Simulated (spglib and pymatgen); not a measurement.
Space group I4/mmm (No. 139); a = 4.397 Å, b = 4.397 Å, c = 15.903 Å, α = 90.00°, β = 90.00°, γ = 90.00°

```tsv
atom	site	symmetry	x	y	z
Tb	4e	4mm	0.0000	0.0000	0.3333
Mg	4c	mmm.	0.0000	0.5000	0.0000
Sn	4e	4mm	0.0000	0.0000	0.1358
```

Question: How many optical modes are there at Γ, of which symmetry, and which show in IR and Raman spectra?

Answer: Point group 4/mmm, 6 atoms in the primitive cell, 18 modes. Γ = 2A1g + 2Eg + 3A2u + B2u + 4Eu. Acoustic: A2u + Eu. IR active: 2A2u + 3Eu. Raman active: 2A1g + 2Eg. Silent: B2u. (Labels as in phonopy's character tables, standard setting.)

The structure is the DFT-relaxed one (GGA, GGA+U or r2SCAN) of Materials Project entry mp-1071468. (spglib and pymatgen; tolerance 0.01 Å.)
